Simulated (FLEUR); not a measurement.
# E(M) of Ni2H

How stiff is the moment of Ni2H, and are there other minima?

Program: FLEUR MaX-R8.1. Level of theory: PBE; all-electron FLAPW, Dirac cores, scalar-relativistic bands. Results are calculated unless marked as measured.

## Step 1: Starting point

The structure is trigonal, space group P3m1 (No. 156). Conventional cell: a = 2.660 Å, b = 2.660 Å, c = 4.330 Å, α = 90.00°, β = 90.00°, γ = 120.00°. Nearest to Ni lie 3 H at 1.82 Å. Ni has 3 H at 1.82 Å nearest. Nearest to H lie 6 Ni at 1.82 Å. Farther neighbours are not listed.

As a file:

```
Ni H
1.0
     2.66000    0.00000    0.00000
    -1.33000    2.30363    0.00000
     0.00000    0.00000    4.33000
Ni H
2 1
Direct
  0.66667 0.33333 0.80300
  0.33333 0.66667 0.25400
  0.00000 0.00000 0.02700
```

## Step 2: The free run

The free run tells which range of moments is worth scanning.

inpgen writes inp.xml from crystal.txt; cutoffs, mixing, functional, smearing and local orbitals are then set in the file. The k list default-1 (kpts.xml, not shown) is a Γ-centred 12×12×6 mesh; where the ranks do not divide the number of points, some are split in two of half the weight.

File inp.xml:

```
<?xml version="1.0" encoding="UTF-8" standalone="no"?>
<fleurInput fleurInputVersion="0.39">
   <comment>
      Ni2H
   </comment>
   <calculationSetup>
      <cutoffs Kmax="4.4" Gmax="13.2" GmaxXC="13.2" numbands="0"/>
      <scfLoop itmax="90" minDistance="0.00002" maxIterBroyd="15" imix="Anderson" alpha="0.05" precondParam="0.0" spinf="2.0" sdNocoIR="T"/>
      <coreElectrons ctail="T" frcor="F" kcrel="0" coretail_lmax="0"/>
      <xcFunctional name="pbe" relativisticCorrections="F"/>
      <magnetism jspins="2"/>
      <soc l_soc="F" theta="0.0" phi="0.0" spav="F"/>
      <expertModes spex="0" secvar="F"/>
      <geometryOptimization l_f="F" forcealpha="1.0" forcemix="BFGS" epsdisp="0.00001" epsforce="0.00001"/>
      <ldaU l_linMix="F" mixParam="0.05" spinf="1.0"/>
   </calculationSetup>
   <cell>
      <bzIntegration valenceElectrons="37.0" mode="hist" fermiSmearingEnergy="0.00183747">
         <kPointListSelection listName="default-1"/>
         <xi:include xmlns:xi="http://www.w3.org/2001/XInclude" href="kpts.xml"> </xi:include>
      </bzIntegration>
      <xi:include xmlns:xi="http://www.w3.org/2001/XInclude" href="sym.xml"> </xi:include>
      <bulkLattice scale="1.0">
         <bravaisMatrix>
            <row-1>    5.0266734765554988    -0.0000000000377945     0.0000000000000000</row-1>
            <row-2>   -2.5133367382399552     4.3532269272473423     0.0000000000000000</row-2>
            <row-3>    0.0000000000000000     0.0000000000000000     8.1825141195180002</row-3>
         </bravaisMatrix>
      </bulkLattice>
   </cell>
   <atomSpecies>
      <species name="Nickel (Ni1.001" element="Ni" atomicNumber="28">
         <mtSphere radius="2.33" gridPoints="771" logIncrement="0.016"/>
         <atomicCutoffs lmax="8" lnonsphr="6"/>
         <electronConfig flipSpins="F">
            <coreConfig>(1s1/2) (2s1/2) (2p1/2) (2p3/2)</coreConfig>
            <valenceConfig>(3s1/2) (3p1/2) (3p3/2) (4s1/2) (3d3/2) (3d5/2)</valenceConfig>
            <stateOccupation state="(3d3/2)" spinUp="1.6" spinDown="1.6"/>
            <stateOccupation state="(3d5/2)" spinUp="2.9005" spinDown="1.8995"/>
         </electronConfig>
         <energyParameters s="4" p="4" d="3" f="4"/>
         <lo type="SCLO" l="0" n="3" eDeriv="0"/>
         <lo type="SCLO" l="1" n="3" eDeriv="0"/>
      </species>
      <species name="Hydrogen (H)" element="H" atomicNumber="1">
         <mtSphere radius="1.01" gridPoints="335" logIncrement="0.024"/>
         <atomicCutoffs lmax="6" lnonsphr="4"/>
         <electronConfig flipSpins="F">
            <coreConfig></coreConfig>
            <valenceConfig>(1s1/2)</valenceConfig>
            <stateOccupation state="(1s1/2)" spinUp="0.500000" spinDown="0.500000"/>
         </electronConfig>
         <energyParameters s="1" p="2" d="3" f="4"/>
      </species>
   </atomSpecies>
   <atomGroups>
      <atomGroup species="Nickel (Ni1.001">
         <relPos label="                   1">-1.000/3.000 1.000/3.000 -.1970000000</relPos>
         <force calculate="T" relaxXYZ="TTT"/>
      </atomGroup>
      <atomGroup species="Nickel (Ni1.001">
         <relPos label="                   2">1.000/3.000 -1.000/3.000 .2540000000</relPos>
         <force calculate="T" relaxXYZ="TTT"/>
      </atomGroup>
      <atomGroup species="Hydrogen (H)">
         <relPos label="                   3">.0000000000 .0000000000 .0270000000</relPos>
         <force calculate="T" relaxXYZ="TTT"/>
      </atomGroup>
   </atomGroups>
   <output dos="F" band="F" slice="F">
      <bandDOS minEnergy="-.5*Htr" maxEnergy="0.5*Htr" sigma="0.015" storeEVData="T"/>
      <plotting iplot="0" polar="F">
         <plot TwoD="T" vec1="  1.0  0.0  0.0" vec2="  0.0  1.0  0.0" vec3="  0.0  0.0  1.0" zero="  0.0  0.0  0.0" file="plot"/>
      </plotting>
      <moessbauerParams electricFieldGradient="F" isomerShift="F" coreHyperfine="F" valenceHyperfine="F"/>
   </output>
</fleurInput>
```

File crystal.txt:

```
Ni2H
&input film=F cartesian=F /
2.66000105048  -0.00000000002  0.00000000000
-1.33000052522  2.30362848382  0.00000000000
0.00000000000  0.00000000000  4.33000000000
1.8897261246
1.0 1.0 1.0

3
28 0.66666666667  0.33333333333  0.80300000000 : 1.001
28 0.33333333333  0.66666666667  0.25400000000 : 1.001
1 0.00000000000  0.00000000000  0.02700000000

&kpt div1=12 div2=12 div3=6 gamma=T /
```

Command:

```sh
OMP_NUM_THREADS=1 inpgen -f crystal.txt > inpgen.log  # inp.xml is then edited as shown
OMP_NUM_THREADS=1 mpirun -n 4 fleur_MPI > fleur.log
```

Log:

```text
Welcome to FLEUR        (www.flapw.de)
      MaX-Release 8.1          (www.max-centre.eu)

 ========== k-point set info ==========
 Selected k-point list: default-1
 k-point list type: mesh
 12 x 12 x 6
 Number of k points: 100

 ------------Calculation Setup---------------------------
 Number of MPI-tasks      :            4
 Number of PE/node        :            4
 Number of OMP-threads    :            1
 k-points in parallel     :            4
 pe's per k-point         :            1
 No of k-point loops      :           25
 Eigenvalue solver        :       lapack
 Number of basis functions:          288
 Approximate size of matrices (H+S) per k-point:         0.002 GB
 --------------------------------------------------------
Nuclear radius smaller than smallest radial mesh point for atom type 3 -- skipping its core isomer shift
 Iteration:     1   Distance:      16.88494790 me/bohr^3
Nuclear radius smaller than smallest radial mesh point for atom type 3 -- skipping its core isomer shift
 Iteration:     2   Distance:      15.08417366 me/bohr^3
Nuclear radius smaller than smallest radial mesh point for atom type 3 -- skipping its core isomer shift
 Iteration:     3   Distance:      10.68861269 me/bohr^3
Nuclear radius smaller than smallest radial mesh point for atom type 3 -- skipping its core isomer shift
 Iteration:     4   Distance:      10.49088403 me/bohr^3
Nuclear radius smaller than smallest radial mesh point for atom type 3 -- skipping its core isomer shift
 Iteration:     5   Distance:       7.87166371 me/bohr^3
Nuclear radius smaller than smallest radial mesh point for atom type 3 -- skipping its core isomer shift
 Iteration:     6   Distance:       7.23515258 me/bohr^3
Nuclear radius smaller than smallest radial mesh point for atom type 3 -- skipping its core isomer shift
 Iteration:     7   Distance:       4.76859575 me/bohr^3
Nuclear radius smaller than smallest radial mesh point for atom type 3 -- skipping its core isomer shift
 Iteration:     8   Distance:       4.56607389 me/bohr^3
Nuclear radius smaller than smallest radial mesh point for atom type 3 -- skipping its core isomer shift
 Iteration:     9   Distance:       2.25336177 me/bohr^3
Nuclear radius smaller than smallest radial mesh point for atom type 3 -- skipping its core isomer shift
 Iteration:    10   Distance:       1.64160284 me/bohr^3
Nuclear radius smaller than smallest radial mesh point for atom type 3 -- skipping its core isomer shift
[... 18 iterations left out ...]
 Iteration:    29   Distance:       0.00052222 me/bohr^3
Nuclear radius smaller than smallest radial mesh point for atom type 3 -- skipping its core isomer shift
 Iteration:    30   Distance:       0.00049693 me/bohr^3
Nuclear radius smaller than smallest radial mesh point for atom type 3 -- skipping its core isomer shift
 Iteration:    31   Distance:       0.00049278 me/bohr^3
Nuclear radius smaller than smallest radial mesh point for atom type 3 -- skipping its core isomer shift
 Iteration:    32   Distance:       0.00021133 me/bohr^3
Nuclear radius smaller than smallest radial mesh point for atom type 3 -- skipping its core isomer shift
 Iteration:    33   Distance:       0.00010719 me/bohr^3
Nuclear radius smaller than smallest radial mesh point for atom type 3 -- skipping its core isomer shift
 Iteration:    34   Distance:       0.00006627 me/bohr^3
Nuclear radius smaller than smallest radial mesh point for atom type 3 -- skipping its core isomer shift
 Iteration:    35   Distance:       0.00003497 me/bohr^3
Nuclear radius smaller than smallest radial mesh point for atom type 3 -- skipping its core isomer shift
 Iteration:    36   Distance:       0.00003277 me/bohr^3
Nuclear radius smaller than smallest radial mesh point for atom type 3 -- skipping its core isomer shift
 Iteration:    37   Distance:       0.00002027 me/bohr^3
Nuclear radius smaller than smallest radial mesh point for atom type 3 -- skipping its core isomer shift
 Iteration:    38   Distance:       0.00001207 me/bohr^3

 ********************************************************************
 Run finished successfully
 Stop message:
   all done
 ********************************************************************

--- out.xml (last complete iteration) ---
<iteration numberForCurrentRun="   38" overallNumber="   38">
         [... left out ...]
         <bandgap value="0.0002911820" units="eV"/>
         <sumValenceSingleParticleEnergies value="-34.3315721498" units="Htr"/>
         <FermiEnergy value="0.2820117703" units="Htr"/>
         <valenceDensity>
            <mtCharges spin="1">
               <mtCharge atomType="1" total="8.7229820" s="1.1925657" p="3.1948746" d="4.3172210" f="0.0142106"/>
               <mtCharge atomType="2" total="8.7260780" s="1.1923444" p="3.1937600" d="4.3217860" f="0.0141108"/>
               <mtCharge atomType="3" total="0.2256779" s="0.2106247" p="0.0138291" d="0.0011076" f="0.0001042"/>
            </mtCharges>
            <mtCharges spin="2">
               <mtCharge atomType="1" total="8.4438363" s="1.1938034" p="3.2006143" d="4.0307294" f="0.0145812"/>
               <mtCharge atomType="2" total="8.4361860" s="1.1936036" p="3.1995794" d="4.0244470" f="0.0144805"/>
               <mtCharge atomType="3" total="0.2274556" s="0.2118449" p="0.0143781" d="0.0011210" f="0.0001004"/>
            </mtCharges>
            <spinDependentCharge spin="1" total="18.7696344" interstitial="1.0948966" mtSpheres="17.6747378"/>
            <spinDependentCharge spin="2" total="18.2303656" interstitial="1.1228877" mtSpheres="17.1074779"/>
            <totalCharge value="37.0000000000"/>
         </valenceDensity>
         [... left out ...]
         <allElectronCharges>
            <spinDependentCharge spin="1" total="28.7696344" interstitial="1.0948966" mtSpheres="27.6747378"/>
            <spinDependentCharge spin="2" total="28.2303656" interstitial="1.1228877" mtSpheres="27.1074779"/>
            <totalCharge value="57.0000000002"/>
         </allElectronCharges>
         <magneticMomentsInMTSpheres units="muBohr">
            <globalMagMoment atomType="1" vec="0.00000   0.00000   0.27915"/>
            <localMagMoment atomType="1" vec="0.00000   0.00000   0.27915"/>
            <globalMagMoment atomType="2" vec="0.00000   0.00000   0.28989"/>
            <localMagMoment atomType="2" vec="0.00000   0.00000   0.28989"/>
            <globalMagMoment atomType="3" vec="0.00000   0.00000  -0.00178"/>
            <localMagMoment atomType="3" vec="0.00000   0.00000  -0.00178"/>
         </magneticMomentsInMTSpheres>
         <moessbauerParams unitsHFF="kG" unitsIS="e/bohr^3" unitsEFG="Htr/bohr^2">
         </moessbauerParams>
         <totalEnergy value="    -3042.2374859256" units="Htr">
            <sumOfEigenvalues value="    -1746.2344422209">
               <coreElectrons value="-1711.9028700710"/>
               <valenceElectrons value="-34.3315721498"/>
            </sumOfEigenvalues>
            <densityCoulombPotentialIntegral value="-4671.0830391805"/>
            <densityEffectivePotentialIntegral value="-4836.7890651852"/>
            <chargeDenXCDenIntegral value="-127.5577202202"/>
            <FockExchangeEnergyValence value="0.0000000000"/>
            <FockExchangeEnergyCore value="0.0000000000"/>
            <atomTypeDependentContributions atomType="1">
               <electronNucleiInteractionDifferentMTs value="1825.4977876249"/>
               <MadelungTerm value="-8.9857263493"/>
            </atomTypeDependentContributions>
            <atomTypeDependentContributions atomType="2">
               <electronNucleiInteractionDifferentMTs value="1825.4642716376"/>
               <MadelungTerm value="-9.0197977444"/>
            </atomTypeDependentContributions>
            <atomTypeDependentContributions atomType="3">
               <electronNucleiInteractionDifferentMTs value="0.3943126048"/>
               <MadelungTerm value="-0.3309731186"/>
            </atomTypeDependentContributions>
            <tkbTimesEntropy value="0.0014289091"/>
            <freeEnergy value="-3042.2389148347"/>
            <extrapolationTo0K value="-3042.2382003802"/>
         </totalEnergy>
         <densityConvergence units="me/bohr^3">
            <chargeDensity spin="1" distance="0.0000046313"/>
            <chargeDensity spin="2" distance="0.0000102721"/>
            <overallChargeDensity distance="0.0000104058"/>
            <spinDensity distance="0.0000120686"/>
         </densityConvergence>
      </iteration>
```

Run time: 54 s. Hardware: 4 MPI ranks of Intel Xeon 6975P-C (Granite Rapids), shared host; peak memory 0.32 GiB.

Spin moment in the muffin-tin sphere by atom:

```
atom  spin moment in the muffin-tin sphere (μB)
 Ni1                                      0.279
 Ni2                                      0.290
  H3                                     -0.002
```

Read from the output:

```yaml
free_energy: -82783.5382 eV
program_s_band_gap_on_this_mesh_in_a_metal_only_a_level_spacing: 2.91e-4 eV
magnetization: 0.5393 μB
final_state: ferromagnetic
```

After 38 cycles the largest moment stands at 0.290 μB.

## Step 3: No spin polarisation

Edit inp.xml of step 2 so:

```diff
@@ -10,3 +10,3 @@
       <xcFunctional name="pbe" relativisticCorrections="F"/>
-      <magnetism jspins="2"/>
+      <magnetism jspins="1"/>
       <soc l_soc="F" theta="0.0" phi="0.0" spav="F"/>
@@ -31,3 +31,3 @@
    <atomSpecies>
-      <species name="Nickel (Ni1.001" element="Ni" atomicNumber="28">
+      <species name="Nickel (Ni)" element="Ni" atomicNumber="28">
          <mtSphere radius="2.33" gridPoints="771" logIncrement="0.016"/>
@@ -37,4 +37,4 @@
             <valenceConfig>(3s1/2) (3p1/2) (3p3/2) (4s1/2) (3d3/2) (3d5/2)</valenceConfig>
-            <stateOccupation state="(3d3/2)" spinUp="1.6" spinDown="1.6"/>
-            <stateOccupation state="(3d5/2)" spinUp="2.9005" spinDown="1.8995"/>
+            <stateOccupation state="(3d3/2)" spinUp="1.600000" spinDown="1.600000"/>
+            <stateOccupation state="(3d5/2)" spinUp="2.400000" spinDown="2.400000"/>
          </electronConfig>
@@ -56,3 +56,3 @@
    <atomGroups>
-      <atomGroup species="Nickel (Ni1.001">
+      <atomGroup species="Nickel (Ni)">
          <relPos label="                   1">-1.000/3.000 1.000/3.000 -.1970000000</relPos>
@@ -60,3 +60,3 @@
       </atomGroup>
-      <atomGroup species="Nickel (Ni1.001">
+      <atomGroup species="Nickel (Ni)">
          <relPos label="                   2">1.000/3.000 -1.000/3.000 .2540000000</relPos>
```

Edit crystal.txt of step 2 so:

```diff
@@ -9,4 +9,4 @@
 3
-28 0.66666666667  0.33333333333  0.80300000000 : 1.001
-28 0.33333333333  0.66666666667  0.25400000000 : 1.001
+28 0.66666666667  0.33333333333  0.80300000000
+28 0.33333333333  0.66666666667  0.25400000000
 1 0.00000000000  0.00000000000  0.02700000000
```

Log:

```text
[banner, memory and clock lines left out]
Welcome to FLEUR        (www.flapw.de)
      MaX-Release 8.1          (www.max-centre.eu)

 ========== k-point set info ==========
 Selected k-point list: default-1
 k-point list type: mesh
 12 x 12 x 6
 Number of k points: 100

 [... set-up left out ...]
 Iteration:     1   Distance:      18.24800834 me/bohr^3
Nuclear radius smaller than smallest radial mesh point for atom type 3 -- skipping its core isomer shift
 Iteration:     2   Distance:      14.45401462 me/bohr^3
Nuclear radius smaller than smallest radial mesh point for atom type 3 -- skipping its core isomer shift
 Iteration:     3   Distance:       7.75872887 me/bohr^3
Nuclear radius smaller than smallest radial mesh point for atom type 3 -- skipping its core isomer shift
 Iteration:     4   Distance:       3.95794069 me/bohr^3
Nuclear radius smaller than smallest radial mesh point for atom type 3 -- skipping its core isomer shift
 Iteration:     5   Distance:       2.84156477 me/bohr^3
Nuclear radius smaller than smallest radial mesh point for atom type 3 -- skipping its core isomer shift
 Iteration:     6   Distance:       2.39064778 me/bohr^3
Nuclear radius smaller than smallest radial mesh point for atom type 3 -- skipping its core isomer shift
 Iteration:     7   Distance:       0.45602278 me/bohr^3
Nuclear radius smaller than smallest radial mesh point for atom type 3 -- skipping its core isomer shift
 Iteration:     8   Distance:       0.37627446 me/bohr^3
Nuclear radius smaller than smallest radial mesh point for atom type 3 -- skipping its core isomer shift
[... lines left out ...]
Nuclear radius smaller than smallest radial mesh point for atom type 3 -- skipping its core isomer shift
 Iteration:    15   Distance:       0.00034394 me/bohr^3
Nuclear radius smaller than smallest radial mesh point for atom type 3 -- skipping its core isomer shift
 Iteration:    16   Distance:       0.00031161 me/bohr^3
Nuclear radius smaller than smallest radial mesh point for atom type 3 -- skipping its core isomer shift
 Iteration:    17   Distance:       0.00016020 me/bohr^3
Nuclear radius smaller than smallest radial mesh point for atom type 3 -- skipping its core isomer shift
 Iteration:    18   Distance:       0.00015560 me/bohr^3
Nuclear radius smaller than smallest radial mesh point for atom type 3 -- skipping its core isomer shift
 Iteration:    19   Distance:       0.00007285 me/bohr^3
Nuclear radius smaller than smallest radial mesh point for atom type 3 -- skipping its core isomer shift
 Iteration:    20   Distance:       0.00001252 me/bohr^3

 ********************************************************************
 Run finished successfully
 Stop message:
   all done
 ********************************************************************

--- out.xml (last complete iteration) ---
<iteration numberForCurrentRun="   20" overallNumber="   20">
         [... left out ...]
         <bandgap value="0.0042545359" units="eV"/>
         <sumValenceSingleParticleEnergies value="-34.3144703216" units="Htr"/>
         <FermiEnergy value="0.2793305561" units="Htr"/>
         [... left out ...]
         <totalEnergy value="    -3042.2369888540" units="Htr">
            <sumOfEigenvalues value="    -1746.2067085463">
               <coreElectrons value="-1711.8922382247"/>
               <valenceElectrons value="-34.3144703216"/>
            </sumOfEigenvalues>
         [... left out ...]
            <freeEnergy value="-3042.2385720675"/>
            <extrapolationTo0K value="-3042.2377804607"/>
         </totalEnergy>
         <densityConvergence units="me/bohr^3">
            <chargeDensity spin="1" distance="0.0000125164"/>
         </densityConvergence>
      </iteration>
```

It took 16 s on 4 MPI ranks; peak memory 0.24 GiB.

Read from the output:

| Quantity | Value |
| --- | --- |
| free energy | -82783.5288 eV |
| program's band gap on this mesh (in a metal only a level spacing) | 0.004255 eV |
| final state | non-magnetic (no spin polarisation) |

Its energy lies +9.3 meV a cell from the free run's.

(Part 1 of 2 ends here.)

[Logs and program files are shortened in this print: banners, set-up blocks, solver, clock and traceback lines can be left out without a mark of their own.]

[Logs are printed without paths, hosts, clocks, repeated set-up lines and the standing remarks that a program may print on its own settings, such as how far it seeks lower states.]

[Hosts, paths, dates, database ids (printed as entryN), source tags and the programs' standing remarks are cut or masked in the printed files.]

[Where a cell is said to come from a database of computed structures, the database is the Materials Project.]
